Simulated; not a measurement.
Input file for the program: R-wB97X-V/def2-TZVPP on C2H6O2 (SMILES OCCO).

Input for the program:
```yaml
crystal:
  periodic: [false, false, false]
  atoms:
    - {symbol: O, position_ang: [1.80956280, -0.28655957, 0.24353466]}
    - {symbol: C, position_ang: [0.61351063, 0.45136091, 0.02774652]}
    - {symbol: C, position_ang: [-0.61350895, -0.45136797, -0.02771891]}
    - {symbol: O, position_ang: [-1.80955281, 0.28654303, -0.24357601]}
    - {symbol: H, position_ang: [1.99331906, -0.81497638, -0.54053685]}
    - {symbol: H, position_ang: [0.53153131, 1.13796827, 0.87385869]}
    - {symbol: H, position_ang: [0.66592531, 1.05472265, -0.88545512]}
    - {symbol: H, position_ang: [-0.66596610, -1.05470325, 0.88549816]}
    - {symbol: H, position_ang: [-0.53149209, -1.13800192, -0.87380597]}
    - {symbol: H, position_ang: [-1.99332916, 0.81501421, 0.54045485]}
basis:
  gaussian:
    orbitals: def2-TZVPP
hamiltonian:
  xc: {name: wB97X-V}
scf: {lower_state_search: off}
```

### Question
Give the final energy of this run.

### Answer
-230.2773 hartree.

### Question
How many basis functions does it have, and what does it roughly cost on one machine?

### Answer
208 functions; about 6 core-seconds (a rough figure).
